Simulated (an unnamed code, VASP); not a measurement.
# MgB in two plane-wave programs

Aim: how closely do two programs agree when they are given the same cell, functional and k mesh? The cell is invented: As first built, before any earlier steps moved the atoms: it takes the MgAl structure with some of its atoms replaced by other elements, volume scaled by an estimate. It may not be a known or stable phase. The cell comes out of the VASP series on this material, whose earlier steps may have relaxed, scaled or displaced it; both programs get it as it stands.

Main program and level: unnamed code; plane waves, with VASP 6.6.1 beside it; band structure at HSE03.

### 1. The structure

It takes space group Pm-3m (No. 221, cubic). Conventional cell: a = 2.894 Å, b = 2.894 Å, c = 2.894 Å, α = 90.00°, β = 90.00°, γ = 90.00°. Nearest to Mg lie 8 B at 2.51 Å. B has 8 Mg at 2.51 Å nearest. As first built, before any earlier steps moved the atoms: sites of the MgAl structure (space group 123) filled with other elements, volume scaled by an estimate. Farther neighbours are not listed.

As a file:

```cif
data_structure
_symmetry_space_group_name_H-M 'Pm-3m'
_symmetry_Int_Tables_number 221
_cell_length_a 2.8942
_cell_length_b 2.8942
_cell_length_c 2.8942
_cell_angle_alpha 90.000
_cell_angle_beta 90.000
_cell_angle_gamma 90.000
_cell_volume 24.24
loop_
_atom_site_label
_atom_site_type_symbol
_atom_site_symmetry_multiplicity
_atom_site_Wyckoff_symbol
_atom_site_fract_x
_atom_site_fract_y
_atom_site_fract_z
_atom_site_occupancy
Mg1 Mg 1 b 0.50000 0.50000 0.50000 1
B1 B 1 a 0.00000 0.00000 0.00000 1
```

### 2. VASP: band structure, HSE03

Levels along a path test the potential and the projectors away from the mesh points.

Lines of VASP's logs that name or quote its potential files are left out.

INCAR reads:

```
SYSTEM = MgB
PREC = Accurate
ENCUT = 420
EDIFF = 1E-06
NELM = 100
ISMEAR = 0
SIGMA = 0.02
LREAL = .FALSE.
ALGO = Normal
LHFCALC = .TRUE.
AEXX = 0.25
GGA = PE
HFSCREEN = 0.3
LASPH = .TRUE.
PRECFOCK = Fast
LORBIT = 11
LWAVE = .FALSE.
LCHARG = .FALSE.
KPAR = 4
```

POSCAR reads:

```
MgB
1.0
    2.8941936783      0.0000000000      0.0000000000
    0.0000000000      2.8941936783      0.0000000000
    0.0000000000      0.0000000000      2.8941936783
Mg B
1 1
Direct
    0.5000000000      0.5000000000      0.5000000000
    0.0000000000      0.0000000000      0.0000000000
```

KPOINTS reads:

```
Automatic mesh
0
Gamma
5 5 5
0 0 0
```

KPOINTS_OPT reads:

```
Line mode
10
Line-mode
Reciprocal
  0.00000000   0.00000000   0.00000000 GAMMA
  0.00000000   0.50000000   0.00000000 X

  0.00000000   0.50000000   0.00000000 X
  0.50000000   0.50000000   0.00000000 M

  0.50000000   0.50000000   0.00000000 M
  0.00000000   0.00000000   0.00000000 GAMMA

  0.00000000   0.00000000   0.00000000 GAMMA
  0.50000000   0.50000000   0.50000000 R

  0.50000000   0.50000000   0.50000000 R
  0.00000000   0.50000000   0.00000000 X

  0.50000000   0.50000000   0.00000000 M
  0.50000000   0.50000000   0.50000000 R
```

PAW data sets: Mg and B (PBE family, release 64).

On the command line:

```console
mpirun -np 4 vasp_std
```

Numbers of over 12 decimals in the logs are rounded to 6 here.

The log of the run:

```text
[banner, memory and clock lines left out]
running    4 mpi-ranks, on    1 nodes
 distrk:  each k-point on    1 cores,    4 groups
 distr:  one band on    1 cores,    1 groups

 POSCAR found type information on POSCAR MgB
 POSCAR found :  2 types and       2 ions
 LDA part: xc-table for (Slater+PW92), standard interpolation
 found WAVECAR, reading the header
 POSCAR, INCAR and KPOINTS ok, starting setup
 FFT: planning ... GRIDC
 FFT: planning ... GRID_SOFT
 FFT: planning ... GRID
 reading WAVECAR
 the WAVECAR file was read successfully
 initial charge from wavefunction
 entering main loop
       N       E                     dE             d eps       ncg     rms          rms(c)
DAV:   1    -0.694430149073E+01   -0.69443E+01   -0.20168E-01   120   0.386E+00    0.279E-01
DAV:   2    -0.694342165400E+01    0.87984E-03   -0.23270E-03   144   0.444E-01    0.158E-01
DAV:   3    -0.694278382441E+01    0.63783E-03   -0.12138E-03   126   0.224E-01    0.764E-02
DAV:   4    -0.694269622148E+01    0.87603E-04   -0.32097E-04   126   0.116E-01    0.371E-02
DAV:   5    -0.694268277784E+01    0.13444E-04   -0.46096E-05   156   0.455E-02    0.197E-02
DAV:   6    -0.694267787314E+01    0.49047E-05   -0.43347E-06   168   0.156E-02    0.112E-02
DAV:   7    -0.694267584860E+01    0.20245E-05   -0.52638E-07   120   0.635E-03    0.659E-03
DAV:   8    -0.694267475438E+01    0.10942E-05   -0.16480E-07   102   0.361E-03    0.391E-03
DAV:   9    -0.694267453441E+01    0.21997E-06   -0.68698E-08   102   0.234E-03
   1 F= -.69426745E+01 E0= -.69422086E+01  d E =-.931948E-03
 Start KPOINTS_OPT (optional k-point list driver)
k-point batch [1-10\60]
       N       E                     dE             ncg
DAV:   1     0.426646316825E+02   -0.46956E+03      120
DAV:   2    -0.264225844528E+02   -0.69087E+02      186
DAV:   3    -0.303759159366E+02   -0.39533E+01      162
DAV:   4    -0.304015969812E+02   -0.25681E-01      174
DAV:   5    -0.304017363945E+02   -0.13941E-03      174
DAV:   6    -0.304017381233E+02   -0.17288E-05      150
DAV:   7    -0.304017382144E+02   -0.91050E-07      162
[...]
k-point batch [51-60\60]
       N       E                     dE             ncg
DAV:   1     0.959787121401E+02   -0.20078E+04      126
DAV:   2     0.549061869129E+02   -0.41073E+02      126
DAV:   3     0.527090528273E+02   -0.21971E+01      150
DAV:   4     0.526835779394E+02   -0.25475E-01      156
DAV:   5     0.526832832202E+02   -0.29472E-03      138
DAV:   6     0.526832788028E+02   -0.44174E-05      132
DAV:   7     0.526832785047E+02   -0.29802E-06      126
```

OUTCAR, selected parts (step 2):

```text
ion  position               nearest neighbor table
   1  0.500  0.500  0.500-   2 2.51   2 2.51   2 2.51   2 2.51   2 2.51   2 2.51   2 2.51   2 2.51

  LATTYP: Found a simple cubic cell.
 ALAT       =     2.8941936783

 Subroutine GETGRP returns: Found 48 space group operations
 (whereof 48 operations were pure point group operations)

The static configuration has the point symmetry O_h .

 Found     10 irreducible k-points:

   k-points           NKPTS =     10   k-points in BZ     NKDIM =    125   number of bands    NBANDS=      6

   dimension x,y,z NGX =    20 NGY =   20 NGZ =   20
   dimension x,y,z NGXF=    40 NGYF=   40 NGZF=   40

   ENCUT  =  420.0 eV  30.87 Ry    5.56 a.u.   4.84  4.84  4.84*2*pi/ulx,y,z

   NELECT =       5.0000    total number of electrons

 k-points in reciprocal lattice and weights: Automatic mesh
   0.00000000  0.00000000  0.00000000       0.008
   0.20000000  0.00000000  0.00000000       0.048
   0.40000000  0.00000000  0.00000000       0.048
   0.20000000  0.20000000  0.00000000       0.096
   0.40000000  0.20000000  0.00000000       0.192
   0.40000000  0.40000000  0.00000000       0.096
   0.20000000  0.20000000  0.20000000       0.064
   0.40000000  0.20000000  0.20000000       0.192
   0.40000000  0.40000000  0.20000000       0.192
   0.40000000  0.40000000  0.40000000       0.064

  exchange ACFDT corr.  =         0.00000000  see jH, gK, PRB 81, 115126

 average (electrostatic) potential at core
       1 -32.2570       2 -25.9582

 E-fermi :   4.6544

 k-point     1 :       0.0000    0.0000    0.0000
  band No.  band energies     occupation
      1      -7.6025      2.00000
      2       7.4931      0.00000
      3       7.4931      0.00000
      4       7.4931      0.00000
      5      12.0124      0.00000
      6      12.0124      0.00000

 k-point     2 :       0.2000    0.0000    0.0000
  band No.  band energies     occupation
      1      -6.9048      2.00000
      2       3.6863      2.00000
      3       7.8905      0.00000
      4       7.8905      0.00000
      5      12.7656      0.00000
      6      14.0784      0.00000

 k-point     3 :       0.4000    0.0000    0.0000
  band No.  band energies     occupation
      1      -4.9597      2.00000
      2      -0.7264      2.00000
      3       8.6808      0.00000
      4       8.6808      0.00000
      5      14.9705      0.00000
      6      15.4904      0.00000

  energy-cutoff  :      420.00
  volume of cell :       24.24
      direct lattice vectors                 reciprocal lattice vectors
     2.894193678  0.000000000  0.000000000     0.345519378  0.000000000  0.000000000
     0.000000000  2.894193678  0.000000000     0.000000000  0.345519378  0.000000000
     0.000000000  0.000000000  2.894193678     0.000000000  0.000000000  0.345519378

 POSITION                                       TOTAL-FORCE (eV/Angst)
 -----------------------------------------------------------------------------------
      1.44710      1.44710      1.44710         0.000000      0.000000      0.000000
      0.00000      0.00000      0.00000         0.000000      0.000000      0.000000
 -----------------------------------------------------------------------------------
    total drift:                               -0.000664      0.000460     -0.000335

  FREE ENERGIE OF THE ION-ELECTRON SYSTEM (eV)
  ---------------------------------------------------
  free  energy   TOTEN  =        -6.9426745344 eV

  energy  without entropy=       -6.9417425863  energy(sigma->0) =       -6.94220856

 total charge
# of ion       s       p       d       tot
------------------------------------------
    1        0.172   0.189   0.050   0.411
    2        0.759   0.824   0.000   1.583
--------------------------------------------------
tot          0.932   1.013   0.050   1.995

[... 3 further parts left out ...]
```

The k-mesh is coarse for exact exchange; levels may shift by about 0.1 eV on a finer one.

[end of part 1 of 2]

[Lines on the potential files, build, host, timing and source positions are cut from VASP's logs without a mark.]

[Logs are printed without paths, hosts, clocks, repeated set-up lines and the standing remarks that a program may print on its own settings, such as how far it seeks lower states.]

[Hosts, paths, dates, database ids (printed as entryN), source tags and the programs' standing remarks are cut or masked in the printed files.]
